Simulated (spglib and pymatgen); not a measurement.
# CeMgNi4 structure problem

Data:

```
CeMgNi4
1.0
    0.00000     3.47901     3.47901
    3.47901     0.00000     3.47901
    3.47901     3.47901     0.00000
Ce Mg Ni
1 1 4
Direct
  0.50000   0.50000   0.50000
  0.75000   0.75000   0.75000
  0.62926   0.12358   0.12358
  0.12358   0.62926   0.12358
  0.12358   0.12358   0.62926
  0.12358   0.12358   0.12358
```

Problem. Find the space group, the conventional cell and the occupied Wyckoff positions.

Solution. Cubic, point group -43m, Pearson symbol cF24; the primitive cell holds 6 atoms. Sites, in one of the equivalent choices of origin:

Space group F-43m (No. 216); a = b = c = 6.958 Å, α = β = γ = 90.00°

| atom | site | symmetry | x | y | z |
|---|---|---|---|---|---|
| Ce | 4b | -43m | 0.5000 | 0.5000 | 0.5000 |
| Mg | 4c | -43m | 0.2500 | 0.2500 | 0.2500 |
| Ni | 16e | .3m | 0.8764 | 0.8764 | 0.8764 |

Structure: Materials Project mp-13435, relaxed with DFT. Worked out with spglib and pymatgen to 0.01 Å.
